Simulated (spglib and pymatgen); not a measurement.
```
AlBiO3
1.0
    2.70756     1.56321     4.47627
   -2.70756     1.56321     4.47627
    0.00000    -3.12643     4.47627
Al Bi O
2 2 6
Cartesian
  0.00000   0.00000   3.74140
  0.00000   0.00000  10.45581
  0.00000   0.00000   0.07493
  0.00000   0.00000   6.78934
  1.26037  -2.08823   7.24852
  1.17828   2.13563   7.24852
 -2.43865  -0.04740   7.24852
 -0.26892   1.51582   5.01038
  1.44719  -0.52502   5.01038
 -1.17828  -0.99080   5.01038
```

Task: Give the reciprocal lattice vectors (with 2π) and the volume of the Brillouin zone.

Result: rows in 1/Å:
```
 1.1603   0.6699   0.4679
-1.1603   0.6699   0.4679
 0.0000  -1.3398   0.4679
```

Zone volume 2.182 Å⁻³.

Task: Reduce the Γ-centred 10×10×10 Monkhorst–Pack mesh by symmetry and time reversal: how many points are left?

Result: 116 of 1000.

Coordinates from mp-551918 of the Materials Project (computed, not measured). Analysis: spglib and pymatgen, 0.01 Å.
